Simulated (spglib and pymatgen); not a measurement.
## MgPt₃: a form to analyse

```yaml
crystal:
  lattice:
    - [3.93082, 0.00000, 0.00000]
    - [0.00000, 3.93082, 0.00000]
    - [0.00000, 0.00000, 3.93082]
  atoms:
    - { symbol: Mg, position: [0.00000, 0.00000, 0.00000] }
    - { symbol: Pt, position: [0.00000, 0.50000, 0.50000] }
    - { symbol: Pt, position: [0.50000, 0.00000, 0.50000] }
    - { symbol: Pt, position: [0.50000, 0.50000, 0.00000] }
```

Question: Compute the reciprocal basis b1, b2, b3 (a_i·b_j = 2π δ_ij).

Answer: rows in 1/Å:
```
1.5984  0.0000  0.0000
0.0000  1.5984  0.0000
0.0000  0.0000  1.5984
```

Zone volume 4.084 Å⁻³.

Question: Reduce the Γ-centred 8×8×8 Monkhorst–Pack mesh by symmetry and time reversal: how many points are left?

Answer: 35 of 512.

Coordinates from mp-30777 of the Materials Project (computed, not measured). By spglib and pymatgen, symprec 0.01 Å.
